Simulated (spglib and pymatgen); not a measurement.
```cif
data_Cl4Ho4O16W4
_chemical_formula_sum 'Ho4 W4 Cl4 O16'
_space_group_name_H-M_alt 'C2/m'
_space_group_IT_number 12
_space_group_name_Hall '-C 2y'
_cell_length_a 10.35403
_cell_length_b 7.32430
_cell_length_c 6.97128
_cell_angle_alpha 90.000
_cell_angle_beta 107.840
_cell_angle_gamma 90.000
loop_
_atom_site_label
_atom_site_type_symbol
_atom_site_symmetry_multiplicity
_atom_site_Wyckoff_symbol
_atom_site_fract_x
_atom_site_fract_y
_atom_site_fract_z
_atom_site_occupancy
Ho1 Ho 4 i 0.22246 0.00000 0.11781 1
W1 W 4 i 0.13689 0.50000 0.26654 1
Cl1 Cl 4 i 0.01109 0.00000 0.77062 1
O1 O 4 i 0.29588 0.00000 0.46373 1
O2 O 4 i 0.45374 0.00000 0.19357 1
O3 O 8 j 0.20082 0.30708 0.15526 1
```

What layers does a cut along (011) meet, and what is the surface unit cell?

Surface mesh 10.112 Å × 10.354 Å, angle 102.2°, area 102.33 Å². The stacking repeats (up to a lateral shift) every 2.459 Å. Layers (atoms within 0.1 Å grouped), per mesh:

```tsv
layer	height (Å)	atoms	gap to next (Å)
1	0.00	O2	0.36
2	0.37	O2	0.40
3	0.76	Ho	0.17
4	0.93	O	0.21
5	1.14	O	0.19
6	1.32	Cl W	0.18
7	1.51	W Cl	0.19
8	1.69	O	0.21
9	1.90	O	0.17
10	2.06	Ho	0.40
```

The structure is the DFT-relaxed one (GGA, GGA+U or r2SCAN) of Materials Project entry mp-1103778. (spglib and pymatgen; tolerance 0.01 Å.)
